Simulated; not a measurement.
Be (hcp), cell Be180, with the crystal as the starting point [in the run: it stayed crystalline; mean temperature 296 K (target 300 K); density 1.86 g/cm³; one k-point, which a denser mesh shifts by 0.0 GPa in pressure and 0.02 eV/Å in forces]. 

Sketch as numbers the mass-weighted velocity spectrum (vibrational or phonon density of states, unit area over THz) that PBE gives.


```csv
f (THz),total
0.4,0.000
1.6,0.000
2.8,0.000
3.9,0.000
5.1,0.000
6.3,0.009
7.4,0.009
8.6,0.037
9.8,0.022
10.9,0.039
12.1,0.11
13.3,0.095
14.4,0.073
15.6,0.14
16.8,0.073
17.9,0.12
19.1,0.10
20.3,0.013
21.4,0.002
22.6,0.001
23.8,0.001
24.9,0.001
26.1,0.001
27.3,0.001
28.4,0.001
```
Each row is the mean over a bin 1.2 THz wide; the run resolves 0.5 THz. So small a cell holds few wavevectors, so the spectrum is spikier than the bulk's.
